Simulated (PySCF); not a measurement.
H2I2Si, triplet, at the geometry of the source list (a higher spin typed on purpose: for a closed-shell molecule this is an excited state) (all electrons, no relativity); BLYP/STO-3G (PySCF).

PySCF was given this input:
```python
from pyscf import gto, scf, dft

mol = gto.Mole()
mol.atom = '''
    Si   -0.003900   -0.265800    0.005500
    I     2.015500    1.134100    0.005100
    I    -1.981100    1.192000   -0.053400
    H    -0.032900   -1.004300    1.251400
    H     0.002400   -1.056000   -1.208600
'''
mol.basis = 'sto-3g'
mol.charge = 0
mol.spin = 2
mol.verbose = 4
mol.build()

mf = dft.UKS(mol)
mf.xc = 'blyp'
mf.kernel()
```

Q: What does PySCF print? Leave out banner, timings and long lists.

A: 
```
PySCF version 2.14.0

[INPUT] verbose = 4
[INPUT] num. atoms = 5
[INPUT] num. electrons = 122
[INPUT] charge = 0
[INPUT] spin (= nelec alpha-beta = 2S) = 2
[INPUT] symmetry False subgroup None
[INPUT] Mole.unit = angstrom
[INPUT] Symbol           X                Y                Z      unit          X                Y                Z       unit  Magmom
[INPUT]  1 Si    -0.003900000000  -0.265800000000   0.005500000000 AA   -0.007369931886  -0.502289203909   0.010393493685 Bohr   0.0
[INPUT]  2 I      2.015500000000   1.134100000000   0.005100000000 AA    3.808743004061   2.143138397869   0.009637603235 Bohr   0.0
[INPUT]  3 I     -1.981100000000   1.192000000000  -0.053400000000 AA   -3.743736425376   2.252553540482  -0.100911375052 Bohr   0.0
[INPUT]  4 H     -0.032900000000  -1.004300000000   1.251400000000 AA   -0.062171989498  -1.897851946901   2.364803272281 Bohr   0.0
[INPUT]  5 H      0.002400000000  -1.056000000000  -1.208600000000 AA    0.004535342699  -1.995550787541  -2.283922994149 Bohr   0.0

nuclear repulsion = 736.804739819377
number of shells = 29
number of NR pGTOs = 195
number of NR cGTOs = 65
basis = sto-3g
ecp = {}

******** <class 'pyscf.dft.uks.UKS'> ********
method = UKS
initial guess = minao
damping factor = 0
level_shift factor = 0
DIIS = <class 'pyscf.scf.diis.CDIIS'>
diis_start_cycle = 1
diis_space = 8
diis_damp = 0
SCF conv_tol = 1e-09
SCF conv_tol_grad = None
SCF max_cycles = 50
direct_scf = True
direct_scf_tol = 1e-13
number electrons alpha = 62  beta = 60
XC library pyscf.dft.libxc version 7.1.2
    S. Lehtola, C. Steigemann, M. J. T. Oliveira, and M. A. L. Marques,  SoftwareX 7, 1–5 (2018)
XC functionals = blyp
    A. D. Becke,  Phys. Rev. A 38, 3098 (1988)
    C. Lee, W. Yang, and R. G. Parr,  Phys. Rev. B 37, 785 (1988)
    B. Miehlich, A. Savin, H. Stoll, and H. Preuss,  Chem. Phys. Lett. 157, 200 (1989)
radial grids:
    Treutler-Ahlrichs [JCP 102, 346 (1995); DOI:10.1063/1.469408] (M4) radial grids

becke partition: Becke, JCP 88, 2547 (1988); DOI:10.1063/1.454033
pruning grids: <function nwchem_prune>
grids dens level: 3
symmetrized grids: False
atomic radii adjust function: <function treutler_atomic_radii_adjust>
small_rho_cutoff = 0
Set gradient conv threshold to 3.16228e-05
tot grids = 82712
init E= -13949.7403693069

cycle= 1 E= -13992.2776162506  delta_E= -42.5  |g|= 0.335  |ddm|= 2.48

cycle= 2 E= -13991.6912890326  delta_E= 0.586  |g|= 0.787  |ddm|= 4.31

cycle= 3 E= -13992.5429799881  delta_E= -0.852  |g|= 0.124  |ddm|= 3.44

cycle= 4 E= -13992.5661246429  delta_E= -0.0231  |g|= 0.0372  |ddm|= 0.531

cycle= 5 E= -13992.5226622952  delta_E= 0.0435  |g|= 0.0989  |ddm|= 1.76

cycle= 6 E= -13992.5100875455  delta_E= 0.0126  |g|= 0.104  |ddm|= 1.56

cycle= 7 E= -13992.5630385472  delta_E= -0.053  |g|= 0.0454  |ddm|= 1.76

cycle= 8 E= -13992.5662165641  delta_E= -0.00318  |g|= 0.0287  |ddm|= 0.109

cycle= 9 E= -13992.5678020453  delta_E= -0.00159  |g|= 0.0121  |ddm|= 0.102

cycle= 10 E= -13992.5622491387  delta_E= 0.00555  |g|= 0.0218  |ddm|= 1.75

cycle= 11 E= -13992.5624986381  delta_E= -0.000249  |g|= 0.019  |ddm|= 0.0248

cycle= 12 E= -13992.562423358  delta_E= 7.53e-05  |g|= 0.0196  |ddm|= 0.0194

cycle= 13 E= -13992.5678154389  delta_E= -0.00539  |g|= 0.0138  |ddm|= 1.75

cycle= 14 E= -13992.5680034314  delta_E= -0.000188  |g|= 0.00928  |ddm|= 0.0307

cycle= 15 E= -13992.5680938396  delta_E= -9.04e-05  |g|= 0.00607  |ddm|= 0.0225

cycle= 16 E= -13992.5622141343  delta_E= 0.00588  |g|= 0.0229  |ddm|= 1.75

cycle= 17 E= -13992.5620216405  delta_E= 0.000192  |g|= 0.0251  |ddm|= 0.0172

cycle= 18 E= -13992.5678726901  delta_E= -0.00585  |g|= 0.0125  |ddm|= 1.75

cycle= 19 E= -13992.5622462909  delta_E= 0.00563  |g|= 0.0225  |ddm|= 1.75

cycle= 20 E= -13992.5622067407  delta_E= 3.96e-05  |g|= 0.023  |ddm|= 0.0038

cycle= 21 E= -13992.5622155611  delta_E= -8.82e-06  |g|= 0.0229  |ddm|= 0.00311

cycle= 22 E= -13992.56811766  delta_E= -0.0059  |g|= 0.00301  |ddm|= 1.74

cycle= 23 E= -13992.5680768827  delta_E= 4.08e-05  |g|= 0.00587  |ddm|= 0.293

cycle= 24 E= -13992.5679624623  delta_E= 0.000114  |g|= 0.00283  |ddm|= 0.259

cycle= 25 E= -13992.5625018383  delta_E= 0.00546  |g|= 0.0192  |ddm|= 1.71

cycle= 26 E= -13992.5625533505  delta_E= -5.15e-05  |g|= 0.0184  |ddm|= 0.0218

cycle= 27 E= -13992.5680229837  delta_E= -0.00547  |g|= 0.00854  |ddm|= 1.75

cycle= 28 E= -13992.5680920961  delta_E= -6.91e-05  |g|= 0.00611  |ddm|= 0.0848

cycle= 29 E= -13992.5680889307  delta_E= 3.17e-06  |g|= 0.00632  |ddm|= 0.0582

cycle= 30 E= -13992.5626640608  delta_E= 0.00542  |g|= 0.0186  |ddm|= 1.74

cycle= 31 E= -13992.5636186984  delta_E= -0.000955  |g|= 0.0157  |ddm|= 0.422

cycle= 32 E= -13992.562432867  delta_E= 0.00119  |g|= 0.0206  |ddm|= 0.513

cycle= 33 E= -13992.5675966958  delta_E= -0.00516  |g|= 0.00583  |ddm|= 1.68

cycle= 34 E= -13992.5681099059  delta_E= -0.000513  |g|= 0.00308  |ddm|= 0.471

cycle= 35 E= -13992.5629661928  delta_E= 0.00514  |g|= 0.018  |ddm|= 1.73

cycle= 36 E= -13992.5677041086  delta_E= -0.00474  |g|= 0.00419  |ddm|= 1.45

cycle= 37 E= -13992.5657002749  delta_E= 0.002  |g|= 0.00931  |ddm|= 0.809

cycle= 38 E= -13992.5668321751  delta_E= -0.00113  |g|= 0.00492  |ddm|= 1.73

cycle= 39 E= -13992.5681440203  delta_E= -0.00131  |g|= 0.00263  |ddm|= 0.938

cycle= 40 E= -13992.5679583805  delta_E= 0.000186  |g|= 0.00247  |ddm|= 0.469

cycle= 41 E= -13992.5681455279  delta_E= -0.000187  |g|= 0.00267  |ddm|= 0.458

cycle= 42 E= -13992.5681472859  delta_E= -1.76e-06  |g|= 0.0027  |ddm|= 0.0193

cycle= 43 E= -13992.5681451443  delta_E= 2.14e-06  |g|= 0.00255  |ddm|= 0.0294

cycle= 44 E= -13992.5645542022  delta_E= 0.00359  |g|= 0.0126  |ddm|= 1.52

cycle= 45 E= -13992.5677268731  delta_E= -0.00317  |g|= 0.00203  |ddm|= 1.09

cycle= 46 E= -13992.5642124664  delta_E= 0.00351  |g|= 0.0136  |ddm|= 1.73

cycle= 47 E= -13992.5626319995  delta_E= 0.00158  |g|= 0.0181  |ddm|= 0.679

cycle= 48 E= -13992.566554515  delta_E= -0.00392  |g|= 0.00614  |ddm|= 1.27

cycle= 49 E= -13992.5681486074  delta_E= -0.00159  |g|= 0.00265  |ddm|= 1.06

cycle= 50 E= -13992.5681482464  delta_E= 3.61e-07  |g|= 0.00264  |ddm|= 0.00893
SCF not converged.
SCF energy = -13992.5681482464 after 50 cycles  <S^2> = 2.00023  2S+1 = 3.0001533
```

The run did not converge; its last values are not results.
